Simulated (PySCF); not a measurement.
Metal–ligand bonds in Zn(NH2)1–Y. All species are isolated molecules in the gas phase. One relaxed conformer stands for each flexible species; it need not be the lowest. Multiplicities are imposed; where one is given, others were not computed. Strings in code marks are SMILES.

Quantity: electronic energy of homolysis of the metal–ligand bond (relaxed doublet parts, no counterpoise, zero-point or spin–orbit term), in kcal/mol. HF references are unrestricted for open shells and restricted for singlets.

A: Br: [Zn(NH2)(Br)]
B: F: [Zn(NH2)(F)]
C: Cl: [Zn(NH2)(Cl)]

Put the candidates in order of electronic energy of homolysis of the metal–ligand bond (relaxed doublet parts, no counterpoise, zero-point or spin–orbit term), lowest first, for frozen-core MP2/6-31G* (LANL2DZ on Zn) // TPSS-D3(BJ)/def2-SVP (PySCF).

A (92.5 kcal/mol), C (97.1 kcal/mol), B (124.8 kcal/mol)
